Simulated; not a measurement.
**Stack of 1T-TaSeTe under Al2Se2, upper layer turned by 180° in a perpendicular field**

What dipole does a perpendicular field induce in the stack of 1T-TaSeTe under Al2Se2, upper layer turned by 180°? A positive field points along +c.

Main program and level: unnamed code; plane-wave DFT, PBE-D4, built-in PAW.

### Step 1. The starting structure

The cell holds 7 atoms: 1 Te, 1 Ta, 3 Se and 2 Al. Cell: a = 3.817 Å, b = 3.817 Å, c = 53.401 Å, α = 90.0°, β = 90.0°, γ = 120.0°. Regions: layer 1: 1T-TaSeTe, 3 atoms (1 Te, 1 Ta and 1 Se); layer 2: Al2Se2, 4 atoms (2 Se and 2 Al). Vacuum lies along c.

Coordinates:

```cif
data_structure
_symmetry_space_group_name_H-M 'P 1'
_symmetry_Int_Tables_number 1
_cell_length_a 3.8170
_cell_length_b 3.8170
_cell_length_c 53.4010
_cell_angle_alpha 90.000
_cell_angle_beta 90.000
_cell_angle_gamma 120.000
_cell_volume 673.80
loop_
_atom_site_label
_atom_site_type_symbol
_atom_site_fract_x
_atom_site_fract_y
_atom_site_fract_z
_atom_site_occupancy
Te1 Te 0.66667 0.33333 0.39512 1
Ta2 Ta 0.00000 0.00000 0.43115 1
Se3 Se 0.33333 0.66667 0.46180 1
Se4 Se 0.00000 0.00000 0.51985 1
Al5 Al 0.33333 0.66667 0.53971 1
Al6 Al 0.33333 0.66667 0.58502 1
Se7 Se 0.00000 0.00000 0.60488 1
```

### Step 2. Relaxation

The starting cell is a guess, so the in-plane lattice and the atoms are relaxed first, with the slab cut off from its images along the normal.

File input.yaml:

```yaml
crystal:
  lattice:
    - [3.8170225, 0.0, 0.0]
    - [-1.90851125, 3.3056384518, 0.0]
    - [0.0, 0.0, 53.4010131137]
  atoms:
    - { symbol: Te, position: [0.6666666667, 0.3333333333, 0.3951235898] }
    - { symbol: Ta, position: [0.0, 0.0, 0.4311504448], spin: 1.0 }
    - { symbol: Se, position: [0.3333333333, 0.6666666667, 0.4618001968] }
    - { symbol: Se, position: [0.0, 0.0, 0.5198515298] }
    - { symbol: Al, position: [0.3333333333, 0.6666666667, 0.5397052239] }
    - { symbol: Al, position: [0.3333333333, 0.6666666667, 0.5850227162] }
    - { symbol: Se, position: [0.0, 0.0, 0.6048764102] }
  periodic: [true, true, false]
magnetization:
  spin_polarized: true
kpoints:
  mp_grid: { grid: [12, 12, 1] }
hamiltonian:
  xc: pbe
  dispersion: d4
scf:
  occupations: { method: fermi_dirac, width: 0.05 }
  convergence: { dr2_threshold: 1.0e-09 }
relax:
  f_tol: 0.004
  max_steps: 90
  cell: {}
output:
  write_potential: true
  write_density: true
  volumetric_format: npy
```

Started as:

```
> dft run input.yaml --threads 4 --pin off --max-ram 6144MiB --backend cpu --events-out ev --progress --plain --runs-dir out
```

Numbers of over 12 decimals in the logs are rounded to 6 here.

What it wrote:

```text
Warning: relax.cell: scf.convergence.dr2_threshold = 1e-9 eV is looser than the 1.55734492062e-10 eV advised for a relaxation that steers and ends on the stress (1e-10 eV for each atom of the cell: 7, times the square of relax.cell.stress_2d_tol = 0.05 N/m over 21.2 Å (the atoms' height at the walk's start and 5 Å past either face), 2.358e-2 GPa, over a crystal's default 0.05). What an SCF threshold leaves in a stress goes as its square root, and in the free energy as the threshold itself, and one threshold admits the most on a small cell: [figures from the program's tests cut] Set scf.convergence.dr2_threshold to 1.55734492062e-10 eV or tighter. [rest of the remark cut]
Engine: dft, x86_64-unknown-linux-gnu
Pseudopotentials: kind: paw
Pseudopotential: Te, paw, valence charge 16, recommended cutoff 420 eV (normal), Te.paw
Pseudopotential: Ta, paw, valence charge 13, recommended cutoff 420 eV (normal), Ta.paw
Pseudopotential: Se, paw, valence charge 16, recommended cutoff 420 eV (normal), Se.paw
Pseudopotential: Al, paw, valence charge 3, recommended cutoff 420 eV (normal), Al.paw
Functional definition: PBE
  parameter kappa = 0.804
  parameter beta = 0.066725
  exchange = pbe_x(kappa = kappa, mu = beta*pi^2/3)
  correlation = pbe_c(beta = beta)
Crystal: 7 atoms, lattice volume = 673.798 Å³
Basis set: ecut = 420 eV, 13139 PW (Γ), exchange–correlation on 54×54×720 points (8 copies of the dense FFT grid, shifted against one another)
Bands: 51, of which v1, the nominal top of the filled ones, is band 42 counted from 1 (41 counted from 0)
Symmetry: 6 space group operations
Space group: P3m1 (ITA 156), of the structure as read, at distance tolerance 8.8e-5 Å
Magnetic group: BNS 156.49 (UNI 1279), of the structure as read, at distance tolerance 8.8e-5 Å
k-points: 19 of 144 (time reversal used)
Non-local potential: Te, projectors of the file, l = 0: 2, l = 1: 2, l = 2: 2, l = 3: 2
Non-local potential: Ta, projectors of the file, l = 0: 3, l = 1: 2, l = 2: 2, l = 3: 1
Non-local potential: Se, projectors of the file, l = 0: 2, l = 1: 2, l = 2: 3, l = 3: 1
Non-local potential: Al, projectors of the file, l = 0: 2, l = 1: 2, l = 2: 1
PAW form: soft (Blöchl's): semilocal exchange-correlation on the pseudo side does not see the compensation charge
PAW one-centre angular grid: Te, 590 points (default); XC on 64 Gauss nodes
PAW one-centre angular grid: Ta, 590 points (default); XC on 64 Gauss nodes
PAW one-centre angular grid: Se, 590 points (default); XC on 64 Gauss nodes
PAW one-centre angular grid: Al, 110 points (default); XC on 64 Gauss nodes
Starting moments: Σ|m| = 1 μB on 1 of 7 sites
Initial wavefunctions: pseudopotential atomic-orbital guess
Functional: x = pbe(κ = 0.804, μ = 0.219515), c = pbe(β = 0.066725)
SCF iter   1: F=—  HF=-34400.979625 eV  |F-HF|=—  |Δ(HF+E_count)|=         —  Δρ=9.34e-3 (↑9.34e-3 ↓8.47e-3)  dr2=2.85e0  dr2_m=2.44e-2  M=0.584 μB ∫|m|=0.784 μB  β_m=0.30  ethr=3.10e-3  ⟨swp⟩=16.1  Hψ=11055  notcnv=0  defer=9
Mixer restart at iter 1: flushing history
preconditioner: auto → LDOS  [metal: Δε(μ)=0.027 eV  Ē_g=8.393 eV  σ=0.050 eV  W_gap=0.14  n_scr=62 (ndim 8)  ℏωp=8.5 eV  f_vac=0.714  D(μ)=2.13/eV (n_scr^D=12)]
spin=Collinear: LDOS preconditioning applied to the charge; magnetization (m = ρ↑ − ρ↓) channel mixes plain (no charge-response kernel on spin).
SCF iter   2: F=—  HF=-34400.529625 eV  |F-HF|=—  |Δ(HF+E_count)|=   4.50e-1  Δρ=6.20e-3 (↑6.20e-3 ↓5.55e-3)  dr2=1.09e0  dr2_m=1.38e-2  M=0.545 μB ∫|m|=0.755 μB  β_m=0.51  ethr=3.10e-3  ⟨swp⟩=2.4  Hψ=2944  notcnv=0  defer=66
SCF iter   3: F=—  HF=-34400.359892 eV  |F-HF|=—  |Δ(HF+E_count)|=   1.70e-1  Δρ=1.78e-3 (↑1.78e-3 ↓1.54e-3)  dr2=1.65e-1  dr2_m=2.96e-3  M=0.440 μB ∫|m|=0.645 μB  β_m=0.49  ethr=1.31e-3  ⟨swp⟩=3.7  Hψ=3331  notcnv=0  defer=72
SCF iter   4: F=—  HF=-34400.373009 eV  |F-HF|=—  |Δ(HF+E_count)|=         —  Δρ=1.79e-3 (↑1.79e-3 ↓1.40e-3)  dr2=9.66e-2  dr2_m=1.10e-2  M=0.269 μB ∫|m|=0.428 μB  β_m=0.49  ethr=1.98e-4  ⟨swp⟩=4.3  Hψ=3898  notcnv=0  defer=82
SCF iter   5: F=—  HF=-34400.368566 eV  |F-HF|=—  |Δ(HF+E_count)|=   4.44e-3  Δρ=9.48e-4 (↑9.48e-4 ↓9.35e-4)  dr2=4.42e-2  dr2_m=4.35e-3  M=0.222 μB ∫|m|=0.357 μB  β_m=0.43  ethr=1.16e-4  ⟨swp⟩=4.2  Hψ=3392  notcnv=0  defer=82
SCF iter   6: F=—  HF=-34400.363367 eV  |F-HF|=—  |Δ(HF+E_count)|=   5.20e-3  Δρ=7.88e-4 (↑7.88e-4 ↓7.09e-4)  dr2=8.25e-4  dr2_m=3.29e-3  M=0.201 μB ∫|m|=0.321 μB  β_m=0.71  ethr=5.32e-5  ⟨swp⟩=2.9  Hψ=3064  notcnv=0  defer=85
SCF iter   7: F=—  HF=-34400.366639 eV  |F-HF|=—  |Δ(HF+E_count)|=   3.27e-3  Δρ=4.56e-4 (↑4.17e-4 ↓4.56e-4)  dr2=3.93e-3  dr2_m=1.07e-3  M=0.133 μB ∫|m|=0.208 μB  β_m=0.71  ethr=9.94e-7  ⟨swp⟩=4.0  Hψ=4767  notcnv=0  defer=85
SCF iter   8: F=—  HF=-34400.367105 eV  |F-HF|=—  |Δ(HF+E_count)|=   4.65e-4  Δρ=3.09e-4 (↑2.71e-4 ↓3.09e-4)  dr2=1.09e-3  dr2_m=4.69e-4  M=0.093 μB ∫|m|=0.145 μB  β_m=0.63  ethr=9.94e-7  ⟨swp⟩=3.3  Hψ=4020  notcnv=0  defer=85
SCF iter   9: F=—  HF=-34400.367472 eV  |F-HF|=—  |Δ(HF+E_count)|=   3.67e-4  Δρ=1.45e-4 (↑1.45e-4 ↓1.43e-4)  dr2=6.05e-5  dr2_m=1.26e-4  M=0.050 μB ∫|m|=0.076 μB  β_m=0.71  ethr=9.94e-7  ⟨swp⟩=3.0  Hψ=4005  notcnv=0  defer=85
SCF iter  10: F=—  HF=-34400.367668 eV  |F-HF|=—  |Δ(HF+E_count)|=   1.96e-4  Δρ=4.31e-5 (↑4.27e-5 ↓4.31e-5)  dr2=7.38e-6  dr2_m=1.02e-5  M=0.013 μB ∫|m|=0.019 μB  β_m=0.76  ethr=7.29e-8  ⟨swp⟩=4.2  Hψ=4659  notcnv=0  defer=85
SCF iter  11: F=—  HF=-34400.367540 eV  |F-HF|=—  |Δ(HF+E_count)|=   1.28e-4  Δρ=8.79e-6 (↑7.82e-6 ↓8.79e-6)  dr2=1.79e-6  dr2_m=1.99e-7  M=-0.001 μB ∫|m|=0.002 μB  β_m=0.75  ethr=8.89e-9  ⟨swp⟩=4.2  Hψ=4619  notcnv=0  defer=85
SCF iter  12: F=—  HF=-34400.367541 eV  |F-HF|=—  |Δ(HF+E_count)|=   9.14e-7  Δρ=3.51e-6 (↑3.24e-6 ↓3.51e-6)  dr2=8.39e-8  dr2_m=5.63e-8  M=-0.001 μB ∫|m|=0.002 μB  β_m=0.73  ethr=2.16e-9  ⟨swp⟩=3.0  Hψ=3984  notcnv=0  defer=85
SCF iter  13: F=—  HF=-34400.367541 eV  |F-HF|=—  |Δ(HF+E_count)|=   2.22e-7  Δρ=1.23e-6 (↑1.23e-6 ↓1.22e-6)  dr2=6.95e-9  dr2_m=8.45e-9  M=-0.000 μB ∫|m|=0.001 μB  β_m=0.79  ethr=1.01e-10  ⟨swp⟩=3.6  Hψ=4250  notcnv=0  defer=85
SCF iter  14: F=—  HF=-34400.367541 eV  |F-HF|=—  |Δ(HF+E_count)|=   4.80e-8  Δρ=5.23e-7 (↑5.23e-7 ↓4.60e-7)  dr2=4.49e-8  dr2_m=6.70e-10  M=-0.000 μB ∫|m|=0.000 μB  β_m=0.79  ethr=8.37e-12  ⟨swp⟩=4.1  Hψ=4692  notcnv=0  defer=85
SCF iter  15: F=—  HF=-34400.367541 eV  |F-HF|=—  |Δ(HF+E_count)|=   4.18e-9  Δρ=1.73e-7 (↑1.73e-7 ↓1.66e-7)  dr2=9.47e-10  dr2_m=1.47e-10  M=0.000 μB ∫|m|=0.000 μB  β_m=0.75  ethr=8.37e-12  ⟨swp⟩=3.3  Hψ=3299  notcnv=0  defer=85
[...]
iter 1 solved again at ethr=7.24e-7 eV; its pass at ethr=3.10e-3 eV (dr2=6.01e-4 eV) is discarded
SCF iter   1: F=—  HF=-34400.959221 eV  |F-HF|=—  |Δ(HF+E_count)|=         —  Δρ=1.66e-5 (↑1.65e-5 ↓1.66e-5)  dr2=8.89e-7  dr2_m=1.36e-10  M=-0.000 μB ∫|m|=0.000 μB  β_m=0.65  ethr=7.24e-7  ⟨swp⟩=6.3  Hψ=18400  notcnv=0
eigensolver tolerance schedule: the retry pair's looser diagonalisation over-reported the residual by 675.16 of it (diagonalisation noise at 0.19 of the residual, at the tolerance the schedule requests for it); recorded, not acted on — ethr = c·dr2/N_el stays at c = 1.0e-1
preconditioner: auto → LDOS  [metal: Δε(μ)=0.041 eV  Ē_g=8.473 eV  σ=0.050 eV  W_gap=0.20  n_scr=28 (ndim 8)  ℏωp=8.8 eV  f_vac=0.711  D(μ)=1.99/eV (n_scr^D=12)]
spin=Collinear: LDOS preconditioning applied to the charge; magnetization (m = ρ↑ − ρ↓) channel mixes plain (no charge-response kernel on spin).
SCF iter   2: F=—  HF=-34400.959252 eV  |F-HF|=—  |Δ(HF+E_count)|=   3.11e-5  Δρ=6.13e-6 (↑6.12e-6 ↓6.13e-6)  dr2=5.84e-7  dr2_m=6.67e-11  M=-0.000 μB ∫|m|=0.000 μB  β_m=0.49  ethr=1.07e-9  ⟨swp⟩=4.2  Hψ=5126  notcnv=0
SCF iter   3: F=—  HF=-34400.959253 eV  |F-HF|=—  |Δ(HF+E_count)|=   3.67e-7  Δρ=3.70e-6 (↑3.70e-6 ↓3.70e-6)  dr2=7.21e-7  dr2_m=4.24e-11  M=-0.000 μB ∫|m|=0.000 μB  β_m=0.40  ethr=7.03e-10  ⟨swp⟩=3.6  Hψ=4460  notcnv=0
SCF iter   4: F=—  HF=-34400.959253 eV  |F-HF|=—  |Δ(HF+E_count)|=   1.95e-8  Δρ=2.02e-6 (↑2.02e-6 ↓2.02e-6)  dr2=6.46e-8  dr2_m=2.60e-11  M=-0.000 μB ∫|m|=0.000 μB  β_m=0.40  ethr=7.03e-10  ⟨swp⟩=2.3  Hψ=2614  notcnv=0
SCF iter   5: F=—  HF=-34400.959253 eV  |F-HF|=—  |Δ(HF+E_count)|=   5.31e-8  Δρ=8.77e-7 (↑8.66e-7 ↓8.77e-7)  dr2=4.01e-8  dr2_m=1.65e-11  M=-0.000 μB ∫|m|=0.000 μB  β_m=0.33  ethr=7.78e-11  ⟨swp⟩=3.0  Hψ=3015  notcnv=0
SCF iter   6: F=—  HF=-34400.959253 eV  |F-HF|=—  |Δ(HF+E_count)|=   6.48e-9  Δρ=3.63e-7 (↑3.46e-7 ↓3.63e-7)  dr2=1.66e-9  dr2_m=1.44e-11  M=-0.000 μB ∫|m|=0.000 μB  β_m=0.57  ethr=4.83e-11  ⟨swp⟩=2.4  Hψ=2432  notcnv=0
SCF iter   7: F=-34400.959253 eV  HF=-34400.959253 eV  |F-HF|=2.62e-10  |Δ(HF+E_count)|=   3.21e-9  Δρ=1.04e-7 (↑1.04e-7 ↓8.10e-8)  dr2=6.37e-10  dr2_m=2.34e-12  M=-0.000 μB ∫|m|=0.000 μB  ethr=1.20e-12  ⟨swp⟩=13.9  Hψ=15533  notcnv=0
the starting moments were not kept: the SCF closed with an absolute magnetisation of 1.0e-5 μB, where they sum to 1 μB in size (1 site). That is at most 0.1 of that sum. Measured as dr2_m measures the in/out step, that magnetisation stands 1.4e-11 eV from none, at or under the dr2_threshold of 1.0e-9 eV: it is no larger than a step whose dr2_m would equal this threshold.
SCF 8 converged in 7 iterations: F = -34400.959253 eV  dr2 = 6.37e-10
relax step   8: F+E_penalty+E_count = -34400.95925261 eV  Δ(F+E_penalty+E_count) = +1.747e-3 eV  max|allowed force component| = 2.607e-3 eV/Å  Δτ_max = 0.0000 Å  P = -0.015 N/m  Ω = 616.367 Å³  fix = [c, alpha, beta]  reactions: c -0.000 N/m  stress off target by 1.47e-2 N/m on what of the cell is left free  SCF on the basis re-selected at this cell (its energy is not comparable with the rows above)  (7 SCF iters)
basis re-selected at this cell: Δ(F+E_penalty+E_count) = +1.747e-3 eV, ΔP = -0.018 N/m vs the last step (what re-selecting the basis moved, of the pressure what is left beyond the Pulay correction that the steps carried, after the strain that the cell walked since its last selection, with what the two solves' SCF thresholds leave and, on support functions, any second-order correction that the steps lacked; it is no measure of the basis error at this ecutwfc). The dense FFT grid was sized anew with the basis: this SCF ran on 25×25×360 points, the steps before it on 27×27×360, so part of this shift can come from that change (see relax.cell in the input reference). [rest of the remark cut]
WARN: The output density's exchange-correlation potential varies sharply where the density is thin. Do not read a vacuum level from v_tot or v_xc, or from such a field of the output density. On a cell that repeats whose density bears no net charge and no dipole along the vacuum's axis use v_es (v_loc + v_h of the components); under efield.dipole_correction with no amplitude use v_es + v_field, which holds any externa [...]
SCF converged after 7 iterations
Magnetization: -0.0000 μB (41.5000 up, 41.5000 down)
Absolute magnetization: 0.0000 μB (∫|ρ↑−ρ↓|, with the PAW one-centre terms)
Spin contamination: 0.0000 ħ² per cell (⟨S²⟩ above its minimum at these occupations)
Per-site moments (μB) at R_I (Å): [(7.740455834914984e-7, 1.159352), (-5.374183005356786e-6, 1.078174), (1.9055943959949406e-7, 1.078174), (-1.2835236862974001e-8, 1.002616), (5.821729013109118e-10, 1.002616), (-2.133951693712676e-9, 1.002883), (5.120461624322314e-9, 1.002883)]
Free energy (F): -34400.959253 eV
Harris-Foulkes:  -34400.959253 eV  (|F-HF|=2.62e-10)
Internal energy: -34400.942490 eV  (E = F + TS)
E sigma→0 (E₀):  -34400.950871 eV
Entropy (-TS):   -0.016763 eV (-2.395 meV/atom)
Fermi energy:    -4.415181 eV
--- Per-component energies (eV) ---
  E_band       = -2723.748985
  E_kinetic    = 948.231252
  E_local      = -476804.599535  (includes V_loc(G=0)·N_el)
  E_nonlocal   = -2062.953733
  E_hartree    = 237849.356672
  E_xc         = -735.082349
  E_vxc        = -660.861801  (∫ρ·V_xc dr)
  E_paw        = -19726.996264  (= ΣΔE_a)
  E_vpaw       = 157.726940  (= ΣTr[D̂ρ^β])
  E_aug_tail   = -0.001803  (compensation charges beyond the density's cutoff)
  E_ewald      = 226133.240324
  E_disp       = -2.137054  (pairwise vdW)
  E_smearing   = -0.016763  (= −TS)
  E_closure    = 0.000000  (closes the sum)
  Σ components = -34400.959253   (vs F -34400.959253, Δ=0.00e0)
--- Forces (eV/Å), atoms counted from 1 ---
  atom   1  Te     0.00000000    -0.00000000    -0.00026302
  atom   2  Ta     0.00000000     0.00000000     0.00260731
  atom   3  Se     0.00000000     0.00000000     0.00007727
  atom   4  Se     0.00000000     0.00000000    -0.00047774
  atom   5  Al     0.00000000    -0.00000000    -0.00054125
  atom   6  Al     0.00000000    -0.00000000    -0.00087184
  atom   7  Se     0.00000000     0.00000000    -0.00053002
  max |Σ_I F_I| component: 7.18e-7 eV/Å
--- 2D stress c σ (N/m, compression-positive) ---
       -0.014721       0.000000       0.000000
        0.000000      -0.014721       0.000000
        0.000000       0.000000      -0.000000
  P = ½ c Tr σ = -0.0147 N/m
--- Band table (eV; the first three rows and the last of 38) ---
  k-point 0 ↑: bands = [... 38 lower, -5.8382, -4.3965, -4.3965, -4.1425, -4.1425, -4.1053, -2.1577, -1.5521, ... 5 higher]
  k-point 1 ↑: bands = [... 38 lower, -5.7738, -5.2670, -4.8840, -4.3038, -3.6611, -3.5644, -1.7639, -1.1634, ... 5 higher]
  k-point 2 ↑: bands = [... 38 lower, -6.2304, -5.7198, -5.3688, -4.5285, -3.2739, -3.2129, -1.7565, -1.6273, ... 5 higher]
  k-point 18 ↓: bands = [... 38 lower, -7.3870, -7.1266, -6.6138, -3.7826, -3.4402, -3.2555, -3.1758, -1.5794, ... 5 higher]
  the weakly bound empty levels are not read free of the cell's end (no_gap_told)
--- Relaxed structure (7 steps of the walk, 7 accepted, 1 SCFs on fresh bases) ---
  F+E_penalty+E_count = -34400.95925261 eV   max|allowed force component| = 2.607e-3 eV/Å   (the final SCF, on the basis selected at the relaxed cell)
  cell:  # Å, volume = 616.3668 Å³
    - [3.650729, -6.154104911212719e-18, 0]
    - [-1.825364, 3.161624, 0]
    - [0, 0, 53.4010131137]
  atoms:
    - { symbol: Te, position: [0.666667, 0.333333, 0.394595] }
    - { symbol: Ta, position: [3.26213783212434e-17, 2.832201593401847e-17, 0.429411] }
    - { symbol: Se, position: [0.333333, 0.666667, 0.458355] }
    - { symbol: Se, position: [3.313792763813447e-17, 2.832201593401848e-17, 0.517114] }
    - { symbol: Al, position: [0.333333, 0.666667, 0.539781] }
    - { symbol: Al, position: [0.333333, 0.666667, 0.587791] }
    - { symbol: Se, position: [2.881816935405633e-17, 2.832201593401847e-17, 0.610482] }
```

Elapsed: 3.9 min, on 4 threads of Intel Xeon Platinum 8488C (Sapphire Rapids), shared host; peak memory 1.8 GiB.

Step by step:

| step | energy less that of the first step (eV) | largest force component (eV/Å) | volume (Å³) |
| --- | --- | --- | --- |
| 1 | 0.0000 | 1.5715 | 673.80 |
| 2 | -0.3985 | 0.6929 | 657.60 |
| 3 | -0.5471 | 0.5965 | 616.17 |
| 4 | -0.5868 | 0.2145 | 618.54 |
| 5 | -0.5920 | 0.0766 | 617.24 |
| 6 | -0.5934 | 0.0059 | 615.99 |
| 7 | -0.5935 | 0.0025 | 616.37 |
| 8* | -0.5917 | 0.0026 | 616.37 |

Relaxation steps marked * repeat the geometry before them on a plane-wave basis chosen anew for their cell, so energy and pressure can jump there.

The run keeps the 6 symmetry operations that it works with, so distortions that break them were not tested.

```
cell as run  before  after  change
      a (Å)   3.817  3.651  -4.4 %
      b (Å)   3.817  3.651  -4.4 %
```

The atoms that moved most (Å, along periodic axes as changes of fractional coordinates times the final cell, across vacuum about the mean position):

| atom | dx | dy | dz | length |
| --- | --- | --- | --- | --- |
| Se7 | 0.000 | 0.000 | 0.299 | 0.299 |
| Se3 | 0.000 | 0.000 | -0.184 | 0.184 |
| Al6 | 0.000 | 0.000 | 0.148 | 0.148 |
| Se4 | 0.000 | 0.000 | -0.146 | 0.146 |
| Ta2 | 0.000 | 0.000 | -0.093 | 0.093 |
| Te1 | 0.000 | 0.000 | -0.028 | 0.028 |

This step gave:

* energy at zero smearing: -34400.9509 eV

The lattice constant a goes from 3.817 to 3.651 Å.

(Part 1 of 3 ends here.)

[Logs are printed without paths, hosts, clocks, repeated set-up lines and the standing remarks that a program may print on its own settings, such as how far it seeks lower states.]

[Hosts, paths, dates, database ids (printed as entryN), source tags and the programs' standing remarks are cut or masked in the printed files.]

[Maps of the electrostatic potential energy from the program leave out the sawtooth potential of an applied field or a dipole correction, so their vacuum need not be flat; planar profiles and work functions include it.]
